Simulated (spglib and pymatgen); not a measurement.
Space group P6₃/mcm (No. 193); a = b = 8.5856 Å, c = 5.8002 Å, α = β = 90.00°, γ = 120.00°

| atom | site | symmetry | x | y | z |
|---|---|---|---|---|---|
| Hf | 6g | m2m | 0.2650 | 0.2650 | 0.2500 |
| Hf | 4d | 3.2 | 0.3333 | 0.6667 | 0.0000 |
| Ga | 2b | -3.m | 0.0000 | 0.0000 | 0.0000 |
| Sn | 6g | m2m | 0.6104 | 0.6104 | 0.2500 |

The cell is strained by +2 % along [100]; perpendicular directions and fractional coordinates are kept.

What space group results, and how do the sites split?

Orthorhombic, point group mmm (order 8, from 24), Pearson symbol oS36. Geometry alone; nothing is said of energy. Sites in one of the equivalent settings:

Space group Cmcm (No. 63); a = 14.8707 Å, b = 8.7573 Å, c = 5.8002 Å, α = β = γ = 90.00°

```csv
atom,site,symmetry,x,y,z
Hf,4c,m2m,0.0000,0.7350,0.2500
Hf,8g,..m,0.1325,0.1325,0.2500
Hf,8e,2..,0.3333,0.0000,0.0000
Ga,4a,2/m..,0.0000,0.0000,0.0000
Sn,4c,m2m,0.0000,0.3896,0.2500
Sn,8g,..m,0.3052,0.3052,0.2500
```

The structure is the DFT-relaxed one (GGA, GGA+U or r2SCAN) of Materials Project entry mp-1189978. By spglib and pymatgen, symprec 0.01 Å.
